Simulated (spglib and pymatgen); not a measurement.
```cif
data_In18Pt26
_chemical_formula_sum 'In18 Pt26'
_space_group_name_H-M_alt 'C2/m'
_space_group_IT_number 12
_space_group_name_Hall '-C 2y'
_cell_length_a 11.35995
_cell_length_b 8.98604
_cell_length_c 9.64372
_cell_angle_alpha 90.000
_cell_angle_beta 125.432
_cell_angle_gamma 90.000
loop_
_atom_site_label
_atom_site_type_symbol
_atom_site_symmetry_multiplicity
_atom_site_Wyckoff_symbol
_atom_site_fract_x
_atom_site_fract_y
_atom_site_fract_z
_atom_site_occupancy
In1 In 4 i 0.20310 0.50000 0.16810 1
In2 In 8 j 0.03910 0.21380 0.31060 1
In3 In 4 i 0.17760 0.00000 0.11760 1
In4 In 2 d 0.00000 0.50000 0.50000 1
Pt1 Pt 8 j 0.30270 0.24000 0.34030 1
Pt2 Pt 4 i 0.45380 0.00000 0.17640 1
Pt3 Pt 4 i 0.25560 0.00000 0.50720 1
Pt4 Pt 4 g 0.00000 0.24770 0.00000 1
Pt5 Pt 2 c 0.50000 0.50000 0.50000 1
Pt6 Pt 4 e 0.25000 0.25000 0.00000 1
```

Task: Do the factor-group analysis of the Γ-point phonons.

Result: Point group 2/m, 22 atoms in the primitive cell, 66 modes. Γ = 15Ag + 12Bg + 16Au + 23Bu. Acoustic: Au + 2Bu. IR active: 15Au + 21Bu. Raman active: 15Ag + 12Bg. Silent: none. (Labels as in phonopy's character tables, standard setting.)

The structure is the DFT-relaxed one (GGA, GGA+U or r2SCAN) of Materials Project entry mp-571060. Analysis: spglib and pymatgen, 0.01 Å.
